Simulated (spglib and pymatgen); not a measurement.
Space group Fm-3m (No. 225); a = 8.5210 Å, b = 8.5210 Å, c = 8.5210 Å, α = 90.00°, β = 90.00°, γ = 90.00°

```csv
atom,site,symmetry,x,y,z
Ba,8c,-43m,0.2500,0.2500,0.2500
Er,4a,m-3m,0.0000,0.0000,0.0000
Nb,4b,m-3m,0.5000,0.5000,0.5000
O,24e,4m.m,0.0000,0.0000,0.2620
```

Task: With the formal charges Ba +2, Er +3, Nb +5, O -2, give the electrostatic site potentials and the Ewald energy per formula unit.

Result: Ewald energy -346.93 eV per Ba2ErNbO6 (-33474 kJ/mol). Potentials: Ba (8c) -18.18 V, Er (4a) -33.11 V, Nb (4b) -50.96 V, O (24e) 22.25 V (zero of potential: the cell average). This is the point-charge term alone, without repulsion, polarisation or covalency.

Coordinates from mp-6653 of the Materials Project (computed, not measured). Analysis: spglib and pymatgen, 0.01 Å.
